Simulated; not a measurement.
Method: frozen-core CCSD(T)/cc-pVTZ // B3LYP-D3(BJ)/def2-TZVP.

Input for the program:
```yaml
crystal:
  periodic: [false, false, false]
  atoms:
    - { symbol: C, position_ang: [-0.301885, -1.752225, 0.632738] }
    - { symbol: Si, position_ang: [0.00794, 0.053225, 0.248671] }
    - { symbol: C, position_ang: [-1.417587, 0.789026, -0.718525] }
    - { symbol: C, position_ang: [1.605368, 0.273221, -0.704651] }
    - { symbol: S, position_ang: [0.161082, 1.002996, 2.191385] }
    - { symbol: H, position_ang: [-0.395258, -2.324332, -0.293636] }
    - { symbol: H, position_ang: [0.519022, -2.180219, 1.210876] }
    - { symbol: H, position_ang: [-1.223383, -1.882912, 1.202889] }
    - { symbol: H, position_ang: [-1.519387, 0.295302, -1.688874] }
    - { symbol: H, position_ang: [-2.357311, 0.674856, -0.176034] }
    - { symbol: H, position_ang: [-1.262322, 1.854465, -0.900649] }
    - { symbol: H, position_ang: [2.449188, -0.145266, -0.15397] }
    - { symbol: H, position_ang: [1.546345, -0.22781, -1.6748] }
    - { symbol: H, position_ang: [1.813813, 1.329584, -0.886538] }
    - { symbol: H, position_ang: [0.374372, 2.240088, 1.711121] }
basis:
  gaussian: { orbitals: cc-pVTZ }
correlation:
  method: ccsd_t
```

Output:

```
Functional definition: HF
1649 factors; integrals over basis functions are off by at most 1.1e-3 eV
mean field evaluation 1: about -21928.9059 eV, gradient 3.9e1 eV
mean field evaluation 2: about -21929.1541 eV, gradient 3.9e1 eV
mean field evaluation 4: about -21933.2792 eV, gradient 3.4e0 eV
mean field evaluation 8: about -21933.3382 eV, gradient 2.3e-1 eV
mean field evaluation 16: about -21928.9049 eV, gradient 3.9e1 eV
mean field -21933.33849081 eV, -806.0353225865 hartree, gradient 3.0e-6 eV, S^2 0.000000; 0 other end points of the search recorded, 0 dependent functions left out
13 core orbitals not correlated
reference -21933.33849081 eV, -806.0353225865 hartree; 16, 16 occupied and 269, 269 virtual orbitals, 1649 factors
second order -22.91929289 eV of doubles, -0.00000000 eV of singles
cycle   1  -24.11679985 eV  change    -1.2e0 eV  update   9.3e-2
cycle   2  -24.68043313 eV  change   -5.6e-1 eV  update   2.6e-2
cycle   3  -24.75375426 eV  change   -7.3e-2 eV  update   9.8e-3
cycle   4  -24.75038869 eV  change    3.4e-3 eV  update   2.3e-3
cycle   5  -24.74996973 eV  change    4.2e-4 eV  update   7.5e-4
cycle   6  -24.74984458 eV  change    1.3e-4 eV  update   2.1e-4
cycle   7  -24.74980539 eV  change    3.9e-5 eV  update   6.8e-5
cycle   8  -24.74982068 eV  change   -1.5e-5 eV  update   2.3e-5
perturbative correction -0.99934953 eV, -0.0367254179 hartree
Total energy: -21959.08766102 eV, -806.9815871384 hartree
```

Cost: very roughly 14 core-minutes.
